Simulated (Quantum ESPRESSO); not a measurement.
Field gradients of BeTe from a PBE PAW density (pw.x of a modified build of Quantum ESPRESSO, JTH datasets) with the all-electron reconstruction of Petrilli and co-workers. The input of pw.x:

```
&CONTROL
  calculation = 'scf'
  prefix = 'x'
  pseudo_dir = './pseudo'
  outdir = './out'
  tprnfor = .true.
/
&SYSTEM
  ibrav = 0
  nat = 2
  ntyp = 2
  ecutwfc = 40
  ecutrho = 160
  occupations = 'fixed'
  nbnd = 9
/
&ELECTRONS
  conv_thr = 1e-11
/
ATOMIC_SPECIES
Be 9.012 Be.GGA_PBE-JTH.UPF
Te 127.600 Te.GGA_PBE-JTH.UPF
CELL_PARAMETERS angstrom
    0.000000000000     2.774830800000     2.859774600000
    2.859774600000     0.000000000000     2.859774600000
    2.859774600000     2.774830800000     0.000000000000
ATOMIC_POSITIONS crystal
Be     0.000000000000     0.000000000000     0.000000000000
Te     0.750000000000     0.750000000000     0.750000000000
K_POINTS automatic
7 7 7 0 0 0
```
The cell was made here from a computed Materials Project entry: strained by -2 % along the cube axis and by +1 % across it, atoms relaxed (PBE without dispersion, pw.x of Quantum ESPRESSO, symmetry kept). The parent is BeTe in F-43m; whether this form has been observed was not checked. Stability against distortions was not tested.

Vzz is the sum of three terms, each taken along its main axis: the smooth valence density, the ions (nucleus and frozen core) with the augmentation charges of all other spheres, and the all-electron minus smooth density in the atom's own sphere. The split hangs on the datasets.  Cores are frozen. Te had no test against all-electron runs. Spin–orbit coupling is left out, a limit on Te.

| site | smooth valence density | ions and other spheres | own sphere | Vzz (a.u.) |
|---|---|---|---|---|
| Te (atom 2) | 0.001 | -0.002 | ? | ? |

Question: Some entries are withheld; supply them.

Answer: 
- Te (atom 2), own sphere: -0.178
- Te (atom 2), Vzz (a.u.): -0.179
